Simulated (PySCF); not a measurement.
Gas-phase reaction: Ge₂H₆ + 4 GeCl₃ + 3 F₂ ⇌ 3 GeH₂F₂ + 3 GeCl₄

Method: PySCF energies plus ideal-gas RRHO corrections (1 bar). † marks an energy on the PBE0/def2-TZVP geometry and frequencies; other levels use their own. 6-31G* has spherical d functions here. Open shells (unrestricted): GeCl₃ (multiplicity 2); the rest are closed-shell singlets. Ge: all electrons, no relativistic terms. GeCl₃, GeH₂F₂: computed as isolated molecules; such fragments, hydroxides, amides, oligomers or adducts are transient or little studied in the gas. The harmonic model lacks anharmonicity and excited electronic states, which grow with temperature; levels with a mode under 35 cm⁻¹ are left out. Internal rotation in Ge₂H₆ is treated as a harmonic vibration of one conformer, which makes the entropy rough.

| level | ΔE electronic, kJ | ΔH°(298 K), kJ | ΔS°(298 K), J/K | ΔG°(2000 K), kJ |
|---|---|---|---|---|
| BLYP/def2-TZVP† | -2136 | -2120 | -371 | -1400 |
| HF/6-31G* | -2352 | -2334 | -373 | -1607 |
| M06-2X/def2-TZVP† | -2481 | -2465 | -371 | -1745 |
| LDA/def2-TZVP† | -2315 | -2299 | -371 | -1580 |
| ωB97M-V/def2-TZVP† | -2368 | -2352 | -371 | -1632 |
| ωB97X-V/def2-TZVP† | -2402 | -2386 | -371 | -1666 |
ΔH° is lowest at M06-2X/def2-TZVP† and highest at BLYP/def2-TZVP†. No reference value is set beside these.
